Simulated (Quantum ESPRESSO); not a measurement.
**Short convergence ladders for CaO (Fm-3m, 2 atoms in the cell)**

```
CELL_PARAMETERS angstrom
     -2.41222     0.00000     2.41222
      0.00000     2.41222     2.41222
     -2.41222     2.41222     0.00000
ATOMIC_POSITIONS crystal
  Ca 0.00000 0.00000 0.00000
  O  0.50000 0.50000 0.50000
```

Base method: PBE, GBRV 1.5 ultrasoft (PBE) pseudopotentials (plane waves; Quantum ESPRESSO).

Base settings: ecutwfc = 40 Ry; ecutrho = 200 Ry; occupations = smearing; smearing = fermi-dirac; degauss = 0.00147 Ry; potentials = {Ca: ca_pbe_v1.uspp.F.UPF, O: o_pbe_v1.2.uspp.F.UPF}; K_POINTS = automatic 9 9 9 0 0 0; conv_thr = 1e-08 Ry; mixing_beta = 0.7.

Core times come from one kind of shared machine, to one figure; runs under 30 s give none.

**Zone-centre phonons against the mesh**

In this ladder: occupations = fixed; smearing = default; degauss = default; nbnd = 14; ph.x.tr2_ph = 1e-14; ph.x.fildyn = dyn.G; ph.x.epsil = true; dynmat.x.fildyn = dyn.G; dynmat.x.asr = simple.

Frequencies are those of the unrelaxed cell, without the LO-TO term of polar crystals.

```csv
K_POINTS,highest zone-centre frequency (cm⁻¹),largest Born charge (mean of the diagonal) (e),mean ε∞
automatic 3 3 3 0 0 0,236.2,2.546,4.193
automatic 4 4 4 0 0 0,255.1,2.397,3.890
automatic 5 5 5 0 0 0,258.4,2.363,3.807
automatic 7 7 7 0 0 0,259.2,2.353,3.779
automatic 11 11 11 0 0 0,259.3,2.352,3.778
automatic 17 17 17 0 0 0,259.3,2.352,3.779
automatic 22 22 22 0 0 0,259.3,2.352,3.779
```

Coarsest K_POINTS that holds the highest zone-centre frequency within 2 cm⁻¹ of the last step, with all finer ones: automatic 5 5 5 0 0 0; the step before is off by 4.2 cm⁻¹.

Coarsest K_POINTS that holds the mean ε∞ within 0.1 of the last step, with all finer ones: automatic 5 5 5 0 0 0; the step before is off by 0.11.

Coarsest K_POINTS that holds the largest Born charge (mean of the diagonal) within 0.05 e of the last step, with all finer ones: automatic 4 4 4 0 0 0; the step before is off by 0.19 e.

**The dielectric constant against shifted meshes**

In this ladder: occupations = fixed; smearing = default; degauss = default; nbnd = 14; ph.x.tr2_ph = 1e-14; ph.x.trans = false; ph.x.epsil = true; ph.x.zeu = true.

```tsv
K_POINTS	largest Born charge (mean of the diagonal) (e)	mean ε∞	core time / last (rough)
automatic 3 3 3 1 1 1	2.328	3.695	–
automatic 5 5 5 1 1 1	2.352	3.776	–
automatic 7 7 7 1 1 1	2.352	3.779	0.04
automatic 11 11 11 1 1 1	2.352	3.779	0.2
automatic 17 17 17 1 1 1	2.352	3.779	0.5
automatic 22 22 22 1 1 1	2.352	3.779	1
```

Coarsest K_POINTS that holds the largest Born charge (mean of the diagonal) within 0.01 e of the last step, with all finer ones: automatic 5 5 5 1 1 1; the step before is off by 0.024 e.

Coarsest K_POINTS that holds the mean ε∞ within 0.01 of the last step, with all finer ones: automatic 5 5 5 1 1 1; the step before is off by 0.084.

On the base run: the starting cell has typed, rounded lattice constants, without a prior relaxation at this level. Its lattice was rescaled by up to half a per cent.
